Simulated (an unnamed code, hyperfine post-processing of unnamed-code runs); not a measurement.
# Li2MnOF2: isotropic lines and sites in a paramagnetic 7Li spectrum

Calculated values: DFT, PBEsol+U, plane-wave PAW, default files (PAW set soft_2), collinear spin, scalar-relativistic (unnamed code), contact and point-dipole shifts scaled to 330 K with Θ = 0 K (a pure Curie law); spin-only moments, above the ordering temperature.

```
Mn F O Li
1.0
     6.00210    0.00000    0.00000
     0.00000    4.17367    0.00000
    -2.99908    0.00000    5.41169
Mn F O Li
2 4 2 4
Direct
  0.32740 0.75000 0.99996
  0.67260 0.25000 0.00004
  0.33599 0.75000 0.35906
  0.02313 0.25000 0.35906
  0.97687 0.75000 0.64094
  0.66401 0.25000 0.64094
  0.31604 0.25000 0.99994
  0.68396 0.75000 0.00006
  0.33639 0.25000 0.33407
  0.99763 0.75000 0.33405
  0.66361 0.75000 0.66593
  0.00237 0.25000 0.66595
```

7Li MAS at 9.4 T (155.6 MHz), 40 kHz, 330 K; contact and dipolar shift alone, no orbital or quadrupolar part; lines under 1.5 % of the strongest are left out. NMR lines, with heights relative to the strongest:

```csv
position (ppm),intensity
-1211.6,2.3
-954.5,9.2
-697.3,29
-440.2,62
-183.0,100
74.1,81
331.3,75
588.4,46
845.6,36
1102.7,55
1359.8,41
1617.0,24
1874.1,9.2
2131.3,2.9
```

Q: Find the isotropic shifts among the lines and assign them to the Li sites.

Sidebands are spaced by 257 ppm (the spinning rate over the resonance of 155.6 MHz). An isotropic line need not be the tallest: it is the area-weighted centre of its own family of sidebands, and the one that stays put when the rate is changed. Isotropic shifts: 331 ppm for atom 9 and the 3 atoms equivalent to it (5 Mn through links of 86 to 91° (4) and 114 to 120° (3)), reduced anisotropy 1505 ppm.

Measured cost of this study's runs, whether or not they are used above (unnamed code, Li2MnOF2, 12 atoms), all on 4 threads of Arm Neoverse V1, shared host:

| run | level | k-mesh | cutoff | runs | wall time |
| --- | --- | --- | --- | --- | --- |
| relaxation of atoms and fields at the nuclei | PBEsol+U, spin-polarised | 4×5×4 | 420 eV | 1 | 29 s |
| SCF and fields at the nuclei | PBEsol+U, spin-polarised | 4×6×4 | 420 eV | 2 | 24 to 35 s each |
| SCF and fields at the nuclei | LDA+U, spin-polarised | 4×6×4 | 420 eV | 1 | 16 s |
| SCF and fields at the nuclei | r2SCAN+U, spin-polarised | 4×6×4 | 500 eV | 1 | 47 s |
| SCF and fields at the nuclei (altered settings) | PBEsol+U, spin-polarised | 4×6×4 | 420 eV | 1 | 19 s |

[Logs are printed without paths, hosts, clocks, repeated set-up lines and the standing remarks that a program may print on its own settings, such as how far it seeks lower states.]

[Hosts, paths, dates, database ids (printed as entryN), source tags and the programs' standing remarks are cut or masked in the printed files.]
